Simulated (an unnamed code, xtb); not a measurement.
The molecule MgS-, multiplicity 2 (lowest of 2S+1 = 2, 4 at CCSD(T)/def2-TZVPP on PBE0 minima; our sources give no spin for the ground state, which may be another).

Seven points along R, fitted to fifth degree in 1/R; most abundant isotopes. In def2 and cc sets the state is the lowest found near the PBE0 minimum, followed along R.

The values were computed with the unnamed code; xtb for the GFN methods. Each number belongs to the level named beside it. The GFN methods have no spin term and hold the electronic entropy of 300 K.

```json
[
 {"level": "GFN1-xTB", "r_e (Å)": "2.337", "ω_e (cm⁻¹)": "352", "B_e (cm⁻¹)": "0.225", "α_e (cm⁻¹)": "0.0027"},
 {"level": "GFN2-xTB", "r_e (Å)": "2.276", "ω_e (cm⁻¹)": "414", "B_e (cm⁻¹)": "0.237", "α_e (cm⁻¹)": "0.0025"},
 {"level": "SVWN5/def2-TZVPP", "r_e (Å)": "2.203", "ω_e (cm⁻¹)": "485", "B_e (cm⁻¹)": "0.254", "α_e (cm⁻¹)": "0.0017"},
 {"level": "PBE/def2-TZVPP", "r_e (Å)": "2.228", "ω_e (cm⁻¹)": "469", "B_e (cm⁻¹)": "0.248", "α_e (cm⁻¹)": "0.0017"},
 {"level": "r2SCAN/def2-TZVPP", "r_e (Å)": "2.213", "ω_e (cm⁻¹)": "492", "B_e (cm⁻¹)": "0.251", "α_e (cm⁻¹)": "0.0016"},
 {"level": "B97M-V/def2-TZVPP", "r_e (Å)": "2.208", "ω_e (cm⁻¹)": "488", "B_e (cm⁻¹)": "0.252", "α_e (cm⁻¹)": "0.0017"},
 {"level": "B3LYP/def2-TZVPP", "r_e (Å)": "2.222", "ω_e (cm⁻¹)": "471", "B_e (cm⁻¹)": "0.249", "α_e (cm⁻¹)": "0.0018"},
 {"level": "PBE0/def2-TZVPP", "r_e (Å)": "2.208", "ω_e (cm⁻¹)": "490", "B_e (cm⁻¹)": "0.252", "α_e (cm⁻¹)": "0.0017"},
 {"level": "BHLYP/def2-TZVPP", "r_e (Å)": "2.202", "ω_e (cm⁻¹)": "492", "B_e (cm⁻¹)": "0.254", "α_e (cm⁻¹)": "0.0018"},
 {"level": "CAM-B3LYP/def2-TZVPP", "r_e (Å)": "2.199", "ω_e (cm⁻¹)": "493", "B_e (cm⁻¹)": "0.254", "α_e (cm⁻¹)": "0.0018"},
 {"level": "wB97X-V/def2-TZVPP", "r_e (Å)": "2.198", "ω_e (cm⁻¹)": "505", "B_e (cm⁻¹)": "0.255", "α_e (cm⁻¹)": "0.0017"},
 {"level": "wB97M-V/def2-TZVPP", "r_e (Å)": "2.209", "ω_e (cm⁻¹)": "486", "B_e (cm⁻¹)": "0.252", "α_e (cm⁻¹)": "0.0017"},
 {"level": "B2PLYP/def2-TZVPP", "r_e (Å)": "2.216", "ω_e (cm⁻¹)": "487", "B_e (cm⁻¹)": "0.251", "α_e (cm⁻¹)": "0.0016"},
 {"level": "CCSD/def2-TZVPP", "r_e (Å)": "2.210", "ω_e (cm⁻¹)": "495", "B_e (cm⁻¹)": "0.252", "α_e (cm⁻¹)": "0.0017"},
 {"level": "CCSD/def2-QZVPP", "r_e (Å)": "2.199", "ω_e (cm⁻¹)": "501", "B_e (cm⁻¹)": "0.254", "α_e (cm⁻¹)": "0.0018"},
 {"level": "CCSD(T)/def2-TZVPP", "r_e (Å)": "2.219", "ω_e (cm⁻¹)": "486", "B_e (cm⁻¹)": "0.250", "α_e (cm⁻¹)": "0.0016"},
 {"level": "CCSD(T)/def2-QZVPP", "r_e (Å)": "2.207", "ω_e (cm⁻¹)": "491", "B_e (cm⁻¹)": "0.252", "α_e (cm⁻¹)": "0.0017"}
]
```

Correlated levels freeze the inner cores; with def2 sets outer-core shells near the valence are correlated too.
